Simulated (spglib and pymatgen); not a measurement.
# NbTe₂ structure problem

NbTe2: trigonal, a = 3.7205 Å, b = 3.7205 Å, c = 7.1483 Å, α = 90.00°, β = 90.00°, γ = 120.00°.

**Question.** Give the spacings of the planes (-2 3 -1) and (1 2 -1) and the angle between them.

**Answer.** d(-2 3 -1) = 1.201 Å, d(1 2 -1) = 1.201 Å, angle between normals 59.1°; both lie in the zone [-1 -3 -7].

**Question.** Give the spacings of the planes (132) and (1 1 -1) and the angle between them.

**Answer.** d(132) = 0.867 Å, d(1 1 -1) = 1.800 Å, angle between normals 32.8°; both lie in the zone [-5 3 -2].

**Question.** Compute d for (-1 0 1) and (-1 3 -1) and their interplanar angle.

**Answer.** d(-1 0 1) = 2.937 Å, d(-1 3 -1) = 1.201 Å, angle between normals 103.8°; both lie in the zone [-3 -2 -3].

The structure is the DFT-relaxed one (GGA, GGA+U or r2SCAN) of Materials Project entry mp-1018150. (spglib and pymatgen; tolerance 0.01 Å.)
